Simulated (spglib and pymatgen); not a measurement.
Space group P4/mmm (No. 123); a = 4.021 Å, b = 4.021 Å, c = 5.559 Å, α = 90.00°, β = 90.00°, γ = 90.00°

```
atom  site  symmetry       x       y       z
----  ----  --------  ------  ------  ------
La      1a     4/mmm  0.0000  0.0000  0.0000
Cr      2e      mmm.  0.0000  0.5000  0.5000
Si      2h       4mm  0.5000  0.5000  0.2247
C       1b     4/mmm  0.0000  0.0000  0.5000
```

In a 2×2×2 supercell of the conventional cell, repeated periodically, the C atom at (0.0000, 0.0000, 0.5000) of the first cell is replaced by Sc; no atom relaxes.

Problem. Which space group has the crystal after this change?

Solution. Tetragonal, point group 4/mmm (order 16, from 16), Pearson symbol tP48. (No energy is implied.) Sites in one of the equivalent settings:

Space group P4/mmm (No. 123); a = b = 8.0415 Å, c = 11.1180 Å, α = β = γ = 90.00°

| atom | site | symmetry | x | y | z |
|---|---|---|---|---|---|
| La | 2g | 4mm | 0.0000 | 0.0000 | 0.2500 |
| La | 4i | 2mm. | 0.0000 | 0.5000 | 0.2500 |
| La | 2h | 4mm | 0.5000 | 0.5000 | 0.2500 |
| Cr | 4l | m2m. | 0.0000 | 0.2500 | 0.0000 |
| Cr | 4m | m2m. | 0.0000 | 0.2500 | 0.5000 |
| Cr | 4n | m2m. | 0.2500 | 0.5000 | 0.0000 |
| Cr | 4o | m2m. | 0.2500 | 0.5000 | 0.5000 |
| Si | 8r | ..m | 0.2500 | 0.2500 | 0.1377 |
| Si | 8r | ..m | 0.2500 | 0.2500 | 0.3624 |
| Sc | 1a | 4/mmm | 0.0000 | 0.0000 | 0.0000 |
| C | 1b | 4/mmm | 0.0000 | 0.0000 | 0.5000 |
| C | 2f | mmm. | 0.0000 | 0.5000 | 0.0000 |
| C | 2e | mmm. | 0.0000 | 0.5000 | 0.5000 |
| C | 1c | 4/mmm | 0.5000 | 0.5000 | 0.0000 |
| C | 1d | 4/mmm | 0.5000 | 0.5000 | 0.5000 |

The structure is the DFT-relaxed one (GGA, GGA+U or r2SCAN) of Materials Project entry mp-604153. (spglib and pymatgen; tolerance 0.01 Å.)
